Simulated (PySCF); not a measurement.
C₂H₆As (SMILES C[As]C), doublet, geometry from GFN2-xTB. Base run: PySCF with TPSS/STO-3G.

The PySCF input:
```python
from pyscf import gto, scf, dft

mol = gto.Mole()
mol.atom = '''
    C     1.431657   -0.266627    0.835625
    As    0.015498    0.119706   -0.485915
    C    -1.483067   -0.130453    0.776206
    H     1.314540   -1.270792    1.242075
    H     2.417162   -0.195106    0.381065
    H     1.385752    0.438154    1.665350
    H    -1.476670   -1.140389    1.185174
    H    -2.438314    0.031738    0.282082
    H    -1.405458    0.568558    1.608449
'''
mol.basis = 'sto-3g'
mol.charge = 0
mol.spin = 1
mol.verbose = 4
mol.symmetry = True
mol.build()

mf = dft.UKS(mol)
mf.xc = 'tpss'
mf.kernel()
mf.analyze()
```

The base run was repeated with changes; each row names its change, and settings that it needs were set with it.

| change | ΔE vs base (mEh) | point group used | SCF cycles |
|---|---|---|---|
| base | 0.000 | C2v | 9 |
| symmetry = off | 0.000 | C1 | 9 |
| irrep_nelec = A1:(12, 12) A2:(3, 2) B1:(7, 7) B2:(4, 4) | 548.0 | C2v | 9 |
| symmetry_subgroup = Cs | 0.000 | Cs | 9 |
| irrep_nelec = A1:(12, 12) A2:(2, 2) B1:(6, 7) B2:(6, 4) | 650.9 | C2v | 9 |
| symmetry_subgroup = C2 | 0.000 | C2 | 9 |
| irrep_nelec = A1:(13, 12) A2:(1, 2) B1:(7, 7) B2:(5, 4) | 577.1 | C2v | 13 |
| irrep_nelec = A1:(11, 12) A2:(3, 2) B1:(7, 7) B2:(5, 4) | 607.6 | C2v | 9 |

Open shells are given as the SCF converged; they aren't shown to be the lowest states, and a large step between rows can be another state.
